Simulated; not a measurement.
System: MoF2, charge 0, multiplicity 5. The spin state was set by rule; other spins were not relaxed. 
Geometry from a B3LYP-D3(BJ)/def2-TZVP optimisation:
```xyz
3

Mo     0.0024     0.0079    -0.2140
F      1.7355     0.0001     0.5193
F     -1.7466    -0.0368     0.4792
```
Charge 0, spin multiplicity 5.

Basis-set convergence of Hartree-Fock and CCSD(T) correlation energies (hartree) with the program. Valence correlation only, unless marked. UHF or UKS for open shells. Spin-orbit coupling is left out. Frozen are the shells of the preceding noble gas and the d and f shells that filled before the atom's block. In def2 rows, elements after Kr have scalar-relativistic effective core potentials.

| basis | functions | E(HF) | E(corr, CCSD(T)) |
|---|---|---|---|
| def2-SVP | 59 | -266.33395 | -0.48165 |
| def2-TZVPP | 118 | (withheld) | (withheld) |

Problem. Fill in the missing entries.

Solution. 
- def2-TZVPP, E(HF): -266.61267
- def2-TZVPP, E(corr, CCSD(T)): -0.64880
